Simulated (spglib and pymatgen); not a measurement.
**Dy(BRu)4: a form to analyse**

A powder of Dy(BRu)₄ is tetragonal.

Simulated powder pattern, Co Kα, λ = 1.79026 Å (kinematic, ideal powder, no thermal factors, no anomalous dispersion; the 18 strongest lines at most, above 1 %, up to 2θ = 90°):

```
2θ (°)  I/Imax (%)
------  ----------
27.50           11
27.64           11
37.46           59
39.39           21
39.48          8.6
46.47           42
46.64          100
47.09           36
48.79           11
51.53           11
55.55          7.8
64.29          7.8
64.56          8.0
76.31          9.9
76.57           13
76.69           13
84.74           26
84.99           11
```

### Question
What lattice and cell parameters give these lines?

### Answer
Centring I, a = b = 7.496 Å, c = 15.063 Å, α = β = γ = 90.00°. Lines: 27.50° (004), 27.64° (200), 37.46° (213), 39.39° (204), 39.48° (220), 46.47° (116), 46.64° (312), 47.09° (215), 48.79° (224), 51.53° (321), 55.55° (323), 64.29° (208), 64.56° (420), 76.31° (1 1 10), 76.57° (336), 76.69° (512), 84.74° (408), 84.99° (440). The structure behind the pattern has space group I4₁/acd, origin choice 1 (No. 142); the lines alone need not fix it.

Structure: Materials Project mp-1202990, relaxed with DFT. Worked out with spglib and pymatgen to 0.01 Å.
